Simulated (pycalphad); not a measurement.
Source of the numbers: pycalphad with the COST 507 light-alloy database (1999); pressure 1 atm. The database dates from 1999; later assessments differ in places, in temperatures and in the compounds included. Kinetics are ignored, which matters at the lower temperatures.

Cu-7.5Al (at.%): equilibrium cooling sequence

```json
[
 {"T (°C)": "1080.3", "phases above": "LIQUID", "phases below": "FCC_A1 + LIQUID"},
 {"T (°C)": "1079.2", "phases above": "FCC_A1 + LIQUID", "phases below": "FCC_A1"}
]
```

Changes were sought between steps of 25 K, so a narrower field can be missed.

FCC_A1 is fcc.
